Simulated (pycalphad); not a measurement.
Computed with pycalphad from the COST 507 light-alloy database (1999), at 1 atm. These are 1990s assessments: newer ones move some temperatures and phases. Amounts are mole fractions of atoms. Diffusion is slow at the low end, where real alloys seldom reach equilibrium.

### Question
Give the equilibrium state of Fe-15.53Mn (wt.%) at 690 K.

### Answer
```
T = 690.00 K, P = 101325 Pa, N = 1 mol of atoms
G = -25973 J/mol, H = 14297 J/mol, S = 58.36 J/(mol K)  (SER reference)
chemical potentials (J/mol): Fe -24161, Mn -35667
phase             fraction      x(Fe)      x(Mn)
BCC_A2              0.5146     0.9616     0.0384
FCC_A1              0.4854     0.7163     0.2837
```

### Question
Give the equilibrium state of Fe-15.53Mn (wt.%) at 1730 K.

### Answer
liquid, fraction 0.660, with 16.7 Mn wt.%; fcc, fraction 0.340, with 13.2 Mn wt.%.

FCC_A1 is fcc; BCC_A2 is bcc.
